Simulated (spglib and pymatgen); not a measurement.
Space group P6₃/mmc (No. 194); a = b = 5.2756 Å, c = 8.7387 Å, α = β = 90.00°, γ = 120.00°

```csv
atom,site,symmetry,x,y,z
Zr,4f,3m.,0.3333,0.6667,0.0651
Al,6h,mm2,0.3413,0.1707,0.2500
Al,2a,-3m.,0.0000,0.0000,0.0000
```

In the conventional cell, repeated periodically, the Al atom at (0.0000, 0.0000, 0.0000) of the first cell is removed; no atom relaxes.

What space group results, and how do the sites split?

Trigonal, point group -3m (order 12, from 24), Pearson symbol hP11. Sites in one of the equivalent settings:

Space group P-3m1 (No. 164); a = 5.276 Å, b = 5.276 Å, c = 8.739 Å, α = 90.00°, β = 90.00°, γ = 120.00°

```json
[
 {"atom": "Zr", "site": "2d", "symmetry": "3m.", "x": "0.3333", "y": "0.6667", "z": "0.4349"},
 {"atom": "Zr", "site": "2d", "symmetry": "3m.", "x": "0.3333", "y": "0.6667", "z": "0.0651"},
 {"atom": "Al", "site": "6i", "symmetry": ".m.", "x": "0.3413", "y": "0.1707", "z": "0.2500"},
 {"atom": "Al", "site": "1b", "symmetry": "-3m.", "x": "0.0000", "y": "0.0000", "z": "0.5000"}
]
```

Coordinates from mp-2772 of the Materials Project (computed, not measured). By spglib and pymatgen, symprec 0.01 Å.
